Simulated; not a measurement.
The structure below was handed to an optimiser as a first guess. [Br3Si]+ (intended: bonds Br1–Si2, Si2–Br3, Si2–Br4), every atom displaced at random, sigma 0.10 A.

```xyz
4

Br     2.0470    -0.8447    -0.1436
Si     0.0454     0.1332    -0.0393
Br    -1.7627    -1.3087     0.0951
Br    -0.3296     2.0203     0.0878
```
Charge +1, spin multiplicity 1.

Does this structure survive relaxation with B3LYP (VWN5)/def2-TZVP, restricted, and what comes out?

After 4 energy evaluations the energy has fallen by 20.1 kcal/mol and the intended bonds are there. The end point (D3h): minimum.

Final geometry:
Distances (Å): Br1–Si2 2.129, Si2–Br3 2.129, Si2–Br4 2.129; angles (°): Br1–Si2–Br3 120.0, Br1–Si2–Br4 120.0, Br3–Si2–Br4 120.0.

Bonds are judged by distance (1.2 times the sum of covalent radii, 1.32 for bridging hydrogen, 1.5 where pieces are held stiffly; atoms across a flat four-ring of two O, N, S or halogen bridges, and doubly bridged s-block atoms, are not joined).
